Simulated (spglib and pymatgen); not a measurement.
## TmSc(BO3)2 structure problem

An unreduced description of a crystal follows.

```xyz
10
Lattice="5.8932 0.1239 -1.2124 6.1105 -4.7199 -0.6510 3.1083 2.0509 -4.7273" Properties=species:S:1:pos:R:3 pbc="T T T"
B      7.5870    -3.1344    -3.4886
B      4.4399    -0.7698    -3.0878
O     12.6916    -2.4071    -5.6707
O      8.3235    -2.3534    -2.6088
O      4.4306     0.6125    -3.2129
O      9.5966    -1.4270    -5.1800
O      7.3790     0.3270    -3.9249
O      5.2286    -1.3733    -2.1181
Sc     4.4593    -2.9776    -0.9246
Tm     1.4040    -0.6176    -0.5991
```

Problem. Determine the space group and list the independent atoms.

Solution. Trigonal, point group -3, Pearson symbol hR10; the primitive cell holds 10 atoms. Sites, in one of the equivalent choices of origin:

Space group R-3, hexagonal axes (No. 148); a = b = 4.8810 Å, c = 15.9520 Å, α = β = 90.00°, γ = 120.00°

```csv
atom,site,symmetry,x,y,z
Tm,3a,-3.,0.0000,0.0000,0.0000
Sc,3b,-3.,0.0000,0.0000,0.5000
B,6c,3.,0.0000,0.0000,0.2463
O,18f,1,0.3897,0.0421,0.0859
```

Coordinates from mp-1216586 of the Materials Project (computed, not measured). Analysis: spglib and pymatgen, 0.01 Å.
